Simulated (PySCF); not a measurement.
Gas-phase reaction: 2 BCl3.NH3 + BCl3 = N2 + 3 BCl + 6 HCl

Computed with PySCF (xtb for GFN2) and rigid-rotor harmonic-oscillator thermochemistry at 1 bar. † marks an energy on the PBE0/def2-TZVP geometry and frequencies; other levels use their own. MP2 and CCSD(T) freeze the core. 6-31G* has spherical d functions here. All species are closed-shell singlets. B3LYP is the form with VWN-RPA correlation. Adducts (BCl3.NH3) have no counterpoise correction, and HF, PBE, BLYP, B3LYP and PBE0 lack dispersion. BCl3.NH3: computed as isolated molecules; such fragments, hydroxides, amides, oligomers or adducts are transient or little studied in the gas. MP2 isn't extrapolated to the basis-set limit; its ΔH°(298 K) is 1616.0 kJ in def2-SVP and 1578.3 kJ in def2-TZVPP. CCSD(T) isn't extrapolated to the basis-set limit; its ΔH°(298 K) is 1474.4 kJ in def2-SVP and 1435.5 kJ in def2-TZVPP. The harmonic model lacks anharmonicity and excited electronic states, which grow with temperature; levels with a mode under 35 cm⁻¹ are left out. Internal rotation in BCl3.NH3 is treated as a harmonic vibration of one conformer, which makes the entropy rough.

```json
[
 {"level": "B3LYP/def2-TZVP†", "ΔE electronic, kJ": "1547", "ΔH°(298 K), kJ": "1443", "ΔS°(298 K), J/K": "1000", "ΔG°(2500 K), kJ": "-998"},
 {"level": "BLYP/def2-TZVP†", "ΔE electronic, kJ": "1455", "ΔH°(298 K), kJ": "1352", "ΔS°(298 K), J/K": "1000", "ΔG°(2500 K), kJ": "-1090"},
 {"level": "CCSD(T)/def2-SVP†", "ΔE electronic, kJ": "1578", "ΔH°(298 K), kJ": "1474", "ΔS°(298 K), J/K": "1000", "ΔG°(2500 K), kJ": "-967"},
 {"level": "GFN2-xTB", "ΔE electronic, kJ": "1666", "ΔH°(298 K), kJ": "1574", "ΔS°(298 K), J/K": "956", "ΔG°(2500 K), kJ": "-712"},
 {"level": "HF/6-31G*", "ΔE electronic, kJ": "1536", "ΔH°(298 K), kJ": "1422", "ΔS°(298 K), J/K": "1012", "ΔG°(2500 K), kJ": "-1065"},
 {"level": "HF/def2-TZVP†", "ΔE electronic, kJ": "1406", "ΔH°(298 K), kJ": "1302", "ΔS°(298 K), J/K": "1000", "ΔG°(2500 K), kJ": "-1139"},
 {"level": "MP2/def2-SVP†", "ΔE electronic, kJ": "1720", "ΔH°(298 K), kJ": "1616", "ΔS°(298 K), J/K": "1000", "ΔG°(2500 K), kJ": "-825"},
 {"level": "MP2/def2-TZVPP†", "ΔE electronic, kJ": "1682", "ΔH°(298 K), kJ": "1578", "ΔS°(298 K), J/K": "1000", "ΔG°(2500 K), kJ": "-863"},
 {"level": "PBE/def2-TZVP†", "ΔE electronic, kJ": "1656", "ΔH°(298 K), kJ": "1553", "ΔS°(298 K), J/K": "1000", "ΔG°(2500 K), kJ": "-888"},
 {"level": "PBE0/def2-SVP†", "ΔE electronic, kJ": "1835", "ΔH°(298 K), kJ": "1731", "ΔS°(298 K), J/K": "1000", "ΔG°(2500 K), kJ": "-710"},
 {"level": "ωB97X-V/def2-TZVP†", "ΔE electronic, kJ": "1670", "ΔH°(298 K), kJ": "1566", "ΔS°(298 K), J/K": "1000", "ΔG°(2500 K), kJ": "-875"}
]
```
ΔH° is lowest at HF/def2-TZVP† and highest at PBE0/def2-SVP†. No reference value is set beside these.
